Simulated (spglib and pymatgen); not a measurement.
# Yb2PbS4 in Pnma

Space group Pnma (No. 62); a = 10.742 Å, b = 4.356 Å, c = 14.921 Å, α = 90.00°, β = 90.00°, γ = 90.00°

```
atom  site  symmetry       x       y       z
----  ----  --------  ------  ------  ------
Yb      4c       .m.  0.0507  0.7500  0.1119
Yb      4c       .m.  0.3989  0.2500  0.1043
Pb      4c       .m.  0.2330  0.7500  0.3041
S       4c       .m.  0.1746  0.2500  0.1823
S       4c       .m.  0.1959  0.2500  0.4938
S       4c       .m.  0.0394  0.2500  0.7050
S       4c       .m.  0.3730  0.2500  0.4286
```

Problem. Expand the sites to the full conventional cell.

Solution. 28 atoms, in fractional coordinates:

| atom | x | y | z |
|---|---|---|---|
| Yb | 0.0507 | 0.7500 | 0.1119 |
| Yb | 0.4493 | 0.2500 | 0.6119 |
| Yb | 0.5507 | 0.7500 | 0.3881 |
| Yb | 0.9493 | 0.2500 | 0.8881 |
| Yb | 0.1011 | 0.7500 | 0.6043 |
| Yb | 0.3989 | 0.2500 | 0.1043 |
| Yb | 0.6011 | 0.7500 | 0.8957 |
| Yb | 0.8989 | 0.2500 | 0.3957 |
| Pb | 0.2330 | 0.7500 | 0.3041 |
| Pb | 0.2670 | 0.2500 | 0.8041 |
| Pb | 0.7330 | 0.7500 | 0.1959 |
| Pb | 0.7670 | 0.2500 | 0.6959 |
| S | 0.1746 | 0.2500 | 0.1823 |
| S | 0.3254 | 0.7500 | 0.6823 |
| S | 0.6746 | 0.2500 | 0.3177 |
| S | 0.8254 | 0.7500 | 0.8177 |
| S | 0.1959 | 0.2500 | 0.4938 |
| S | 0.3041 | 0.7500 | 0.9938 |
| S | 0.6959 | 0.2500 | 0.0062 |
| S | 0.8041 | 0.7500 | 0.5062 |
| S | 0.0394 | 0.2500 | 0.7050 |
| S | 0.4606 | 0.7500 | 0.2050 |
| S | 0.5394 | 0.2500 | 0.7950 |
| S | 0.9606 | 0.7500 | 0.2950 |
| S | 0.1270 | 0.7500 | 0.9286 |
| S | 0.3730 | 0.2500 | 0.4286 |
| S | 0.6270 | 0.7500 | 0.5714 |
| S | 0.8730 | 0.2500 | 0.0714 |

The structure is the DFT-relaxed one (GGA, GGA+U or r2SCAN) of Materials Project entry mp-1193466. By spglib and pymatgen, symprec 0.01 Å.
